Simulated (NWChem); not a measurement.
A series in which one site is exchanged, each optimised at PBE0/def2-SVP with NWChem, gas phase unless a solvent is named. All stand in one matching conformer (torsions within 35°), which need not be the lowest. For some, no frequency run checked for a minimum. def2 effective core potentials on Te; no spin-orbit coupling.

A: C[S][Zn][Cl] (CH₃ClSZn; site = Zn)
B: C[S][Mg][Cl] (CH3ClMgS; site = Mg)
C: C[S][Be][Cl] (CH$_{3}$BeClS; site = Be)
D: CS[Te]Cl (CH₃ClSTe; site = Te)

```json
[
 {"quantity": "dipole (D), PBE0/def2-SVP", "A": "1.98", "B": "1.84", "C": "[?]", "D": "2.70"},
 {"quantity": "vertical ionisation energy, ΔSCF, PBE/def2-SVP (eV)", "A": "8.87", "B": "8.81", "C": "[?]", "D": "8.22"},
 {"quantity": "static polarisability, B3LYP/def2-SVPD (bohr³)", "A": "74.1", "B": "74.8", "C": "[?]", "D": "94.0"},
 {"quantity": "lowest singlet excitation, B3LYP/def2-SVPD, TDA (eV)", "A": "4.19", "B": "3.78", "C": "[?]", "D": "2.57"}
]
```

### Question
What belongs in the gaps?

### Answer

- dipole (D), PBE0/def2-SVP, C: 1.85
- vertical ionisation energy, ΔSCF, PBE/def2-SVP (eV), C: 9.32
- static polarisability, B3LYP/def2-SVPD (bohr³), C: 63.6
- lowest singlet excitation, B3LYP/def2-SVPD, TDA (eV), C: 4.63
